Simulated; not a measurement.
**Quick settings and what they miss: SiNi3 (P1, 4 atoms in the cell)**

Self-consistent single point.

```
CELL_PARAMETERS angstrom
      1.29280     0.74640     7.66199
     -1.29280     0.74640     7.66199
      0.00000    -1.49280     7.66199
ATOMIC_POSITIONS crystal
  Si 0.00633 0.99709 0.99762
  Ni 0.73083 0.76651 0.73896
  Ni 0.25390 0.24920 0.26050
  Ni 0.50895 0.48720 0.50292
```

Level of theory: PBEsol, default PAW files made with PBE (plane waves).

Base settings: basis.ecutwfc = 30.9 Ry; kpoints.mp_grid.grid = 9 9 9; hamiltonian.xc = pbesol; hamiltonian.pseudopotentials = {kind: paw} (the program's default PAW files); scf.occupations.method = methfessel_paxton; scf.occupations.width = 0.0037 Ry.

Tight run (finer mesh or higher cutoff; not a proven limit): basis.ecutwfc: 30.9 Ry → 43.4 Ry; kpoints.mp_grid.grid: 9 9 9 → 13 13 13; scf.convergence.dr2_threshold: default (1e-07 eV) → 1e-09 eV. It gave Fermi level (on the code's own zero) 16.71 eV; pressure -6.59 GPa; largest force (vector length) 0.197 eV/Å.

Quick runs, as changes from the base:
- A: the base itself
- B: basis.ecutwfc: 30.9 Ry → 15.4 Ry; kpoints.mp_grid.grid: 9 9 9 → 8 8 8; kpoints.mp_grid.shift: default → 0.5 0.5 0.5; scf.convergence.dr2_threshold: default (1e-07 eV) → 0.001 eV
- C: basis.ecutwfc: 30.9 Ry → 18.4 Ry; kpoints.mp_grid.grid: 9 9 9 → 3 3 3
- D: kpoints.mp_grid.grid: 9 9 9 → 4 4 4; scf.occupations.method: methfessel_paxton → cold; scf.occupations.width: 0.0037 Ry → 0.01 Ry
- E: basis.ecutwfc: 30.9 Ry → 21.7 Ry; kpoints.mp_grid.grid: 9 9 9 → 8 8 8; kpoints.mp_grid.shift: default → 0.5 0.5 0.5
- F: basis.ecutwfc: 30.9 Ry → 18.4 Ry; kpoints.mp_grid.grid: 9 9 9 → 6 6 6; scf.occupations.method: methfessel_paxton → gaussian; scf.occupations.width: 0.0037 Ry → 0.0367 Ry; scf.convergence.dr2_threshold: default (1e-07 eV) → 0.001 eV

Energies are extrapolated to zero smearing width, which holds to low order in the width alone.

The count of work is k-points × plane waves × bands × iterations; it is no time. 

Pressures in the table are the program's without its Pulay estimate, at a fixed set of plane waves; the tight run's value above holds the estimate.

The starting cell comes from a database of computed structures (which also holds hypothetical and non-ambient phases and stackings), without a prior relaxation at this level. Its atoms were displaced at random from the sites of space group no. 166. Spin polarisation is off. In the base run, with a pressure of about -7 GPa the cell is away from its equilibrium volume at this level.

```
run  energy less tight (meV/atom)  pressure less tight (GPa)  largest miss in a force vector (eV/Å)  count of work / tight
---  ----------------------------  -------------------------  -------------------------------------  ---------------------
A                            -0.1                      -0.01                                  0.038                   0.17
B                          8209.4                    -583.20                                  0.851                  0.028
C                          1983.3                    -171.47                                  0.699                 0.0051
D                           -10.8                      -0.83                                  0.278                  0.018
E                           278.2                     -34.51                                  0.116                  0.069
F                          1886.9                    -167.06                                  0.120                  0.015
```

Among the runs at the tight run's level, the energy misses run from 0.1 to 8209.4 meV/atom.

Keys are those of the program.
